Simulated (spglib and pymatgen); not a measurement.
Er₂CuNi: one structure

```cif
data_Cu2Er4Ni2
_chemical_formula_sum 'Er4 Cu2 Ni2'
_space_group_name_H-M_alt 'Amm2'
_space_group_IT_number 38
_space_group_name_Hall 'A 2 -2'
_cell_length_a 4.33969
_cell_length_b 3.63121
_cell_length_c 9.97531
_cell_angle_alpha 90.000
_cell_angle_beta 90.000
_cell_angle_gamma 90.000
loop_
_atom_site_label
_atom_site_type_symbol
_atom_site_symmetry_multiplicity
_atom_site_Wyckoff_symbol
_atom_site_fract_x
_atom_site_fract_y
_atom_site_fract_z
_atom_site_occupancy
Er1 Er 2 b 0.50000 0.50000 0.63884 1
Er2 Er 2 a 0.00000 0.00000 0.86113 1
Cu1 Cu 2 b 0.50000 0.50000 0.92756 1
Ni1 Ni 2 a 0.00000 0.00000 0.57247 1
```

Task: Which lines does a powder of this crystal give with Fe Kα radiation (λ = 1.93735 Å)?

Result: Simulated powder pattern, Fe Kα, λ = 1.93735 Å (kinematic, ideal powder, no thermal factors, no anomalous dispersion; the 30 strongest lines at most, above 1 %, up to 2θ = 90°):

| 2θ (°) | d (Å) | I/Imax (%) | hkl |
|---|---|---|---|
| 32.98 | 3.412 | 8.2 | (011) |
| 34.42 | 3.274 | 42 | (102) |
| 42.34 | 2.682 | 100 | (111) |
| 45.71 | 2.494 | 25 | (004) |
| 46.53 | 2.452 | 39 | (013) |
| 53.03 | 2.170 | 30 | (200) |
| 53.23 | 2.162 | 16 | (104) |
| 53.96 | 2.135 | 45 | (113) |
| 63.88 | 1.831 | 3.1 | (211) |
| 64.49 | 1.816 | 17 | (020) |
| 72.56 | 1.637 | 14 | (204) |
| 73.18 | 1.625 | 22 | (213) |
| 73.35 | 1.622 | 10 | (115) |
| 75.19 | 1.588 | 11 | (122) |
| 77.21 | 1.553 | 11 | (106) |
| 82.59 | 1.468 | 9.9 | (024) |
| 88.16 | 1.392 | 15 | (220) |
| 88.32 | 1.390 | 8.0 | (124) |
| 88.41 | 1.389 | 3.9 | (302) |

Coordinates from mp-1225072 of the Materials Project (computed, not measured). By spglib and pymatgen, symprec 0.01 Å.
